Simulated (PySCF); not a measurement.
Gas-phase reaction: 2 (CH3)2SiH2 → 2 SiH4 + C4H8 (trans-2-butene)

Method: PySCF energies plus ideal-gas RRHO corrections (1 bar). † marks an energy on the PBE0/def2-TZVP geometry and frequencies. CCSD(T) freezes the core. All species are closed-shell singlets. CCSD(T) isn't extrapolated to the basis-set limit.

PBE0/def2-QZVP† gives ΔH°(298 K) = 234 kJ.

Task: What do PBE/def2-TZVP†, CCSD(T)/def2-SVP†, ωB97X-V/def2-TZVP† give?

Result: PBE/def2-TZVP†: 219 kJ; CCSD(T)/def2-SVP†: 177 kJ; ωB97X-V/def2-TZVP†: 229 kJ. For scale, ΔH°(298 K) is 234 kJ at this level, 231 kJ at ωB97M-V/def2-TZVP†, and runs from 0 to 247 kJ over the 19 levels computed.
